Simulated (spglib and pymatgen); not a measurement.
```yaml
crystal:
  lattice:
    - [1.98690, 1.14714, 6.92274]
    - [-1.98690, 1.14714, 6.92274]
    - [0.00000, -2.29428, 6.92274]
  atoms:
    - { symbol: Te, position: [0.90463, 0.90463, 0.90463] }
    - { symbol: Te, position: [0.09537, 0.09537, 0.09537] }
    - { symbol: Pt, position: [0.63060, 0.63060, 0.63060] }
    - { symbol: Pt, position: [0.36940, 0.36940, 0.36940] }
```

### Question
Compute the reciprocal basis b1, b2, b3 (a_i·b_j = 2π δ_ij).

### Answer
rows in 1/Å:
```
 1.5811   0.9129   0.3025
-1.5811   0.9129   0.3025
 0.0000  -1.8258   0.3025
```

Zone volume 2.620 Å⁻³.

### Question
How many irreducible k-points remain of a Γ-centred 8×8×8 mesh, with time reversal?

### Answer
65 of 512.

### Question
Which high-symmetry points and path would a band plot use?

### Answer
One answer among several that fit: the path of Hinuma et al. (seekpath, lattice type hR1): Γ–T, T–H_2, H_0–L, L–Γ, Γ–S_0, S_2–F, F–Γ.

```tsv
point	k1	k2	k3
Γ	0.0000	0.0000	0.0000
T	0.5000	0.5000	0.5000
H_2	0.8150	0.1850	0.5000
H_0	0.5000	-0.1850	0.1850
L	0.5000	0.0000	0.0000
S_0	0.3425	-0.3425	0.0000
S_2	0.6575	0.0000	0.3425
F	0.5000	0.0000	0.5000
```

The structure is the DFT-relaxed one (GGA, GGA+U or r2SCAN) of Materials Project entry mp-11693. By spglib and pymatgen, symprec 0.01 Å.
